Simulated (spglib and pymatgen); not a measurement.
An unreduced description of a crystal follows.

```yaml
crystal:
  lattice:
    - [5.09053, -6.37433, 8.89848]
    - [-0.21822, 0.00000, 8.89848]
    - [-0.21822, -6.37433, 8.89848]
  atoms:
    - { symbol: C, position: [0.09772, 0.73688, 0.91496] }
    - { symbol: C, position: [0.65532, 0.37448, 0.85736] }
    - { symbol: Li, position: [0.60862, 0.82508, 0.19806] }
    - { symbol: Li, position: [0.14442, 0.69828, 0.16226] }
    - { symbol: Mn, position: [0.60232, 0.69508, 0.87626] }
    - { symbol: Mn, position: [0.15072, 0.48448, 0.82786] }
    - { symbol: Na, position: [0.14962, 0.28018, 0.62716] }
    - { symbol: Na, position: [0.60342, 0.30298, 0.67336] }
    - { symbol: O, position: [0.89142, 0.66898, 0.10916] }
    - { symbol: O, position: [0.30642, 0.68128, 0.68266] }
    - { symbol: O, position: [0.55662, 0.43278, 0.42176] }
    - { symbol: O, position: [0.96922, 0.29498, 0.00716] }
    - { symbol: O, position: [0.16202, 0.80498, 0.51096] }
    - { symbol: O, position: [0.59102, 0.98578, 0.58196] }
    - { symbol: O, position: [0.86162, 0.46658, 0.63896] }
    - { symbol: O, position: [0.58812, 0.37078, 0.20006] }
    - { symbol: O, position: [0.19642, 0.74718, 0.28196] }
    - { symbol: O, position: [0.64052, 0.20088, 0.90626] }
    - { symbol: O, position: [0.78382, 0.88898, 0.69256] }
    - { symbol: O, position: [0.44662, 0.47728, 0.04246] }
    - { symbol: O, position: [0.11252, 0.84228, 0.93426] }
    - { symbol: O, position: [0.16492, 0.18958, 0.12326] }
    - { symbol: P, position: [0.08032, 0.90198, 0.40016] }
    - { symbol: P, position: [0.67272, 0.27378, 0.30776] }
```

Q: Reduce this cell to its standard setting and name the space group.

A: Monoclinic, point group 2, Pearson symbol mP24; the primitive cell holds 24 atoms. Sites, in one of the equivalent choices of origin:

Space group P2₁ (No. 4); a = 5.309 Å, b = 6.374 Å, c = 8.901 Å, α = γ = 90.00°, β = 91.40°

```csv
atom,site,symmetry,x,y,z
Na,2a,1,0.2269,0.4705,0.2614
Li,2a,1,0.2321,0.9406,0.3134
Mn,2a,1,0.2258,0.2687,0.8553
P,2a,1,0.7038,0.2668,0.0641
C,2a,1,0.2788,0.2346,0.5688
O,2a,1,0.2640,0.2005,0.4293
O,2a,1,0.0701,0.2582,0.6480
O,2a,1,0.4851,0.2467,0.6488
O,2a,1,0.7855,0.0743,0.1596
O,2a,1,0.7884,0.4591,0.1594
O,2a,1,0.1801,0.7689,0.0928
O,2a,1,0.4073,0.2709,0.0470
```

The structure is the DFT-relaxed one (GGA, GGA+U or r2SCAN) of Materials Project entry mp-760044. Worked out with spglib and pymatgen to 0.01 Å.
